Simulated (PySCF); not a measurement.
Gas-phase reaction: 2 ZrCl₄.H₂O + 2 ClO ⇌ 2 ZrCl₂(OH)₂ + 3 Cl₂

Energies from PySCF, thermal terms from the rigid-rotor harmonic-oscillator model, ideal gas at 1 bar. † marks an energy on the PBE0/def2-TZVP geometry and frequencies. Open shells (unrestricted): ClO (multiplicity 2, electronic degeneracy 4); the rest are closed-shell singlets. Spin-orbit splitting is ignored; it lowers the true energy and changes the entropy of ClO. Zr: scalar-relativistic def2 core potential, no spin-orbit coupling. Adducts (ZrCl₄.H₂O) have no counterpoise correction, and HF, PBE, BLYP, B3LYP and PBE0 lack dispersion. ZrCl₄.H₂O, ZrCl₂(OH)₂: computed as isolated molecules; such fragments, hydroxides, amides, oligomers or adducts are transient or little studied in the gas. The harmonic model lacks anharmonicity and excited electronic states, which grow with temperature; levels with a mode under 35 cm⁻¹ are left out. Soft modes under 120 cm⁻¹ make the harmonic entropy rough for ZrCl₄.H₂O, ZrCl₂(OH)₂.

ΔH° and ΔS° at 298 K: M06-2X/def2-TZVP† -122 kJ, 113 J/K; PBE0/def2-QZVP† -120 kJ, 113 J/K; PBE0/def2-SVP† -77 kJ, 113 J/K; r2SCAN/def2-TZVP† -72 kJ, 113 J/K.

Q: With the heat capacities included, give log10 K (1 bar) at 600, 1200, 1400, 1600, 2500 K from M06-2X/def2-TZVP†, PBE0/def2-QZVP†, PBE0/def2-SVP†, r2SCAN/def2-TZVP†.

A: 
| T (K) | M06-2X/def2-TZVP† | PBE0/def2-QZVP† | PBE0/def2-SVP† | r2SCAN/def2-TZVP† |
|---|---|---|---|---|
| 600 | 16.5 | 16.3 | 12.6 | 12.2 |
| 1200 | 11.1 | 11.1 | 9.2 | 9.0 |
| 1400 | 10.4 | 10.3 | 8.7 | 8.5 |
| 1600 | 9.8 | 9.7 | 8.3 | 8.2 |
| 2500 | 8.2 | 8.1 | 7.2 | 7.2 |
